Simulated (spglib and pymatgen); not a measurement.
Simulated powder pattern, Co Kα, λ = 1.79026 Å (kinematic, ideal powder, no thermal factors, no anomalous dispersion; the 14 strongest lines at most, above 1 %, up to 2θ = 90°):

| 2θ (°) | I/Imax (%) |
|---|---|
| 11.70 | 100 |
| 11.88 | 41 |
| 13.56 | 98 |
| 13.73 | 33 |
| 22.76 | 17 |
| 30.19 | 21 |
| 34.04 | 18 |
| 35.91 | 19 |
| 38.55 | 15 |
| 39.27 | 19 |
| 39.28 | 20 |
| 41.50 | 21 |
| 56.38 | 22 |
| 62.32 | 20 |

Question: Pick the candidate that matches the pattern.
(A) Rb5Tc3S7, Cm (No. 8), a = 18.4890 Å, b = 10.5961 Å, c = 10.8470 Å, α = γ = 90.00°, β = 125.90°
(B) Rb2Ag4S3, C2/m (No. 12), a = 18.1118 Å, b = 4.2927 Å, c = 11.8577 Å, α = γ = 90.00°, β = 108.34°
(C) RbV5S8, C2/m (No. 12), a = 17.7979 Å, b = 3.2923 Å, c = 8.5459 Å, α = γ = 90.00°, β = 104.34°
(D) Rb2Mn3S4, Ibam (No. 72), a = 6.0073 Å, b = 11.3395 Å, c = 13.7468 Å, α = β = γ = 90.00°

Answer: A, Rb5Tc3S7, Cm (No. 8), a = 18.4890 Å, b = 10.5961 Å, c = 10.8470 Å, α = γ = 90.00°, β = 125.90°

Other candidates: Rb2Mn3S4, DFT-relaxed, Materials Project mp-1105776; Rb2Ag4S3, DFT-relaxed, Materials Project mp-510240; RbV5S8, DFT-relaxed, Materials Project mp-1104630.

Coordinates from mp-685928 of the Materials Project (computed, not measured). By spglib and pymatgen, symprec 0.01 Å.
